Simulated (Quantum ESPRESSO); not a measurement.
How field gradients follow strain in NaAlSe2 (I4/mcm)

```xyz
8
Lattice="-3.8117 3.8117 3.1702 3.8117 -3.8117 3.1702 3.8117 3.8117 -3.1702" Properties=species:S:1:pos:R:3 pbc="T T T"
Na     0.0000     0.0000     4.7553
Na     0.0000     0.0000     1.5851
Al     3.8117     0.0000     1.5851
Al     0.0000     3.8117     1.5851
Se     2.5133     1.2984     0.0000
Se     1.2984     2.5133     3.1702
Se     2.5133    -1.2984     3.1702
Se     1.2984     5.1101     0.0000
```
The cell was made here from a computed Materials Project entry: atoms relaxed in the unchanged cell (PBE without dispersion, pw.x of a modified build of Quantum ESPRESSO, symmetry kept). The parent is NaAlSe2 in I4/mcm; whether this form has been observed was not checked. Stability against distortions was not tested.

The last row's change in full: strained by +2 % along the unique axis and by -1 % across it, atoms relaxed (PBE, pw.x of Quantum ESPRESSO); the other rows go along the same path.

Method: field gradients by the PAW reconstruction of the field gradient on a scalar-relativistic PBE ground state (Quantum ESPRESSO, JTH datasets), 30 Ha, k-mesh 5×5×5 through Γ. Values are those of the named site's first atom. Cores are frozen. Against all-electron runs on small test molecules, this scheme's |Vzz| missed by −7 % on Al. Na, Se had no test against all-electron runs. Static lattice: thermal averaging is not included.

Unchanged cell: Vzz Na (a.u.) = 0.057, Vzz Al (a.u.) = -0.083.

**Question.** How do these values move along the path (axial strain (%): -2, +2)?

**Answer.** 
```csv
axial strain (%),Vzz Na (a.u.),Vzz Al (a.u.)
-2,0.069,-0.069
0,0.057,-0.083
+2,0.046,-0.098
```
